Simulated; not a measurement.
DFT, PBE, plane waves, the program's default PAW files: unreconstructed Si(100) slab of 8 layers, 1x1, O adatom, atoms displaced (Si8O), unrelaxed, 9 atoms. Basis and mesh were picked for this test and aren't claimed converged.

```
Property                                                   Value
------------------------------  --------------------------------
cell                            3.84, 3.84, 21.10 Å; 90, 90, 90°
distance to the nearest atom                      1.97 to 2.35 Å
task                                                single point
k mesh                                                     6×6×1
hamiltonian.xc                                               pbe
kind of files                                                paw
scf.occupations.method                               fermi_dirac
scf.occupations.width                                     0.1 eV
scf.initial_density.chi_scale                                0.1
output.forces                                               true
binding of workers (--pin)                                   off
k-point pools (--kpoint-pools)                                 1
memory maximum (--max-ram)                                  8GiB
accuracy                                        medium (default)
basis.precision                                   auto (default)
basis.xc_grid                                        2 (default)
scf.eigensolver.kind                              auto (default)
scf.convergence.dr2_threshold                    1e-07 (default)
scf.lower_state_search                           light (default)
k-points after symmetry                                       20
bands at the start                                            28
electrons                                                     38
plane waves at Γ                                            6143
cutoff (eV)                                                  420
FFT grid                                               27×27×144
symmetry operations                                            1
```

Settings of this run: scf.mixing.algorithm = auto, scf.mixing.preconditioner = kerker, scf.algorithm = auto; 4 threads.

| iteration | dr2 (eV) | Hψ |
|---|---|---|
| 1 | 2.09e3 | 5602 |
| 2 | 1.45e2 | 7320 |
| 3 | 8.53e2 | 4294 |
| 4 | 3.53e1 | 3123 |
| 5 | 1.77e2 | 2515 |
| 6 | 2.94e1 | 2353 |
| 7 | 3.98e1 | 1298 |
| 8 | 5.75e0 | 1169 |
| 9 | 5.54e1 | 1376 |
| 10 | 2.64e1 | 1105 |
| 11 | 1.34e0 | 831 |
| 12 | 1.58e0 | 744 |
| 13 | 1.67e0 | 595 |
| 14 | 3.27e-1 | 561 |
| 15 | 1.96e-1 | 786 |
| 16 | 1.51e-1 | 560 |
| 17 | 1.09e-1 | 582 |
| 18 | 4.63e-2 | 562 |
| 19 | 2.00e-2 | 743 |
| 20 | 8.45e-3 | 578 |
| 21 | 7.56e-3 | 566 |
| 22 | 1.21e-3 | 616 |
| 23 | 2.69e-3 | 708 |
| 24 | 1.64e-3 | 555 |
| 25 | 5.88e-4 | 555 |
| 26 | 1.67e-4 | 558 |
| 27 | 3.11e-5 | 582 |
| 28 | 4.21e-5 | 710 |
| 29 | 4.76e-6 | 570 |
| 30 | 5.71e-6 | 628 |
| 31 | 4.96e-7 | 609 |
| 32 | 1.98e-8 | 2524 |

It converged after 32 SCF iterations (all cycles of the run, searches included).

**Question.** The cycle is slow. Which setting should be changed?

**Answer.** One answer among several that fit: scf.mixing.preconditioner = auto (default) (14 SCF iterations (all cycles of the run, searches included)) or scf.mixing.preconditioner = ldos (14 SCF iterations (all cycles of the run, searches included)), all else kept. The other changes of this size gave: scf.mixing.preconditioner = local_kerker (18); scf.mixing.preconditioner = kerker_dos (25); scf.mixing.preconditioner = none (26); scf.mixing.algorithm = broyden (30). With more settings changed, the fewest of all runs of this system: scf.mixing.preconditioner = auto (default), scf.algorithm = direct_min (11). The first change moves the result by: energy under 0.001 meV/atom, forces (largest component) 0.22 meV/Å. Counts are of single runs.

Keys are those of the program.
